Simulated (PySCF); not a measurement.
Constitutional and geometric isomers with formula H6O2Si3. All species are isolated molecules in the gas phase. One relaxed conformer stands for each flexible species; it need not be the lowest. Strings in code marks are SMILES.

The HOMO–LUMO gap from two functionals at the same geometries (B3LYP-D3(BJ)/def2-TZVP), both in PySCF: PBE-D3(BJ)/def2-TZVP and ωB97X-D3(BJ)/def2-TZVP. 

| species | PBE-D3(BJ)/def2-TZVP (eV) |
|---|---|
| `O1[SiH2]O[SiH2][SiH2]1` | 5.16 |
| `O=[SiH]O[SiH2][SiH3]` (O–Si–O–Si torsion 0°, Si–O–Si–Si torsion 0°) | 4.86 |
| `O=[SiH][Si@@H](O)[SiH3]` (O–Si–Si–Si torsion 119°, Si–Si–O–H torsion -2°) | 3.07 |
| `[SiH3][SiH2][Si](=O)O` (Si–Si–O–H torsion -178°, O–Si–Si–Si torsion -108°) | 4.07 |
| `O[SiH]1[SiH2]O[SiH2]1` (H–O–Si–Si torsion 44°) | 3.95 |
| `O[Si@@]1([SiH3])O[SiH2]1` (H–O–Si–Si torsion 178°) | 3.82 |
| `O[SiH2][Si@@H]1O[SiH2]1` (H–O–Si–Si torsion 178°, O–Si–Si–Si torsion -139°) | 3.70 |
| `O=[Si]([SiH3])[SiH2]O` (Si–Si–Si–O torsion 1°, Si–Si–O–H torsion -179°) | 2.61 |
| `O[Si@@H]1O[SiH2][SiH2]1` (H–O–Si–Si torsion 179°) | 4.79 |
| `O[SiH](O)[SiH]=[SiH2]` | 2.42 |

### Question
What does ωB97X-D3(BJ)/def2-TZVP give for each?

### Answer

- `O1[SiH2]O[SiH2][SiH2]1`: 11.53
- `O=[SiH]O[SiH2][SiH3]` (O–Si–O–Si torsion 0°, Si–O–Si–Si torsion 0°): 11.62
- `O=[SiH][Si@@H](O)[SiH3]` (O–Si–Si–Si torsion 119°, Si–Si–O–H torsion -2°): 9.50
- `[SiH3][SiH2][Si](=O)O` (Si–Si–O–H torsion -178°, O–Si–Si–Si torsion -108°): 10.67
- `O[SiH]1[SiH2]O[SiH2]1` (H–O–Si–Si torsion 44°): 10.07
- `O[Si@@]1([SiH3])O[SiH2]1` (H–O–Si–Si torsion 178°): 9.93
- `O[SiH2][Si@@H]1O[SiH2]1` (H–O–Si–Si torsion 178°, O–Si–Si–Si torsion -139°): 9.78
- `O=[Si]([SiH3])[SiH2]O` (Si–Si–Si–O torsion 1°, Si–Si–O–H torsion -179°): 8.97
- `O[Si@@H]1O[SiH2][SiH2]1` (H–O–Si–Si torsion 179°): 10.94
- `O[SiH](O)[SiH]=[SiH2]`: 7.74
Over these rows, drawn at random from the members with no instability flagged (it was tested for open shells, ions and some series alone), PBE minus ωB97X-D3(BJ): mean -6.23 eV, from -6.76 eV to -5.31 eV.
